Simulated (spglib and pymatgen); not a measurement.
Film: MoF3, R-3c, hexagonal axes (No. 167), a = b = 5.1432 Å, c = 14.4933 Å, α = β = 90.00°, γ = 120.00°.

Substrate: Pt, Fm-3m (No. 225), a = b = c = 3.9432 Å, α = β = γ = 90.00°; face (111).

Task: Find a small coincidence cell for low-index faces of MoF3 on Pt (111), and its misfit.

Result: One answer among several that fit: lattice matching after Zur and McGill, cells up to 250 Å², about 3 % in length and 1 % in angle, strain as put on the film; geometry alone, chemistry at the interface ignored.

| film face | film meshes | substrate meshes | area (Å²) | side 1 (Å) | side 2 (Å) | angle (°) | strain 1 (%) | strain 2 (%) |
|---|---|---|---|---|---|---|---|---|
| (001) | 4 | 13 | 87.5 | 10.05 | 10.05 | 60.0 | -2.3 | -2.3 |
| (100) | none | – | – | – | – | – | – | – |
| (110) | 3 | 19 | 127.9 | 10.05 | 12.78 | 84.8 | -0.5 | -0.4 |
| (012) | 6 | 26 | 175.0 | 10.05 | 17.41 | 90.0 | -2.3 | +2.4 |

Pt: Structure: Materials Project mp-126, relaxed with DFT.

Coordinates from mp-557539 of the Materials Project (computed, not measured). (spglib and pymatgen; tolerance 0.01 Å.)
